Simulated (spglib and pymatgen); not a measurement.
```yaml
crystal:
  lattice:
    - [5.65367, 0.00000, 0.00000]
    - [-2.82684, 4.89622, 0.00000]
    - [0.00000, 0.00000, 7.47600]
  atoms:
    - { symbol: Rb, position: [0.00000, 0.00000, 0.00000] }
    - { symbol: Al, position: [0.00000, 0.00000, 0.50000] }
    - { symbol: Mo, position: [0.33333, 0.66667, 0.27500] }
    - { symbol: Mo, position: [0.66667, 0.33333, 0.72500] }
    - { symbol: O, position: [0.15769, 0.84231, 0.34947] }
    - { symbol: O, position: [0.84231, 0.15769, 0.65053] }
    - { symbol: O, position: [0.15769, 0.31538, 0.34947] }
    - { symbol: O, position: [0.84231, 0.68462, 0.65053] }
    - { symbol: O, position: [0.68462, 0.84231, 0.34947] }
    - { symbol: O, position: [0.31538, 0.15769, 0.65053] }
    - { symbol: O, position: [0.33333, 0.66667, 0.04090] }
    - { symbol: O, position: [0.66667, 0.33333, 0.95910] }
```

Problem. Compute the reciprocal basis b1, b2, b3 (a_i·b_j = 2π δ_ij).

Solution. rows in 1/Å:
```
1.1113  0.6416  0.0000
0.0000  1.2833  0.0000
0.0000  0.0000  0.8404
```

Zone volume 1.199 Å⁻³.

Problem. Reduce the Γ-centred 7×7×5 Monkhorst–Pack mesh by symmetry and time reversal: how many points are left?

Solution. 32 of 245.

Coordinates from mp-1209248 of the Materials Project (computed, not measured). (spglib and pymatgen; tolerance 0.01 Å.)
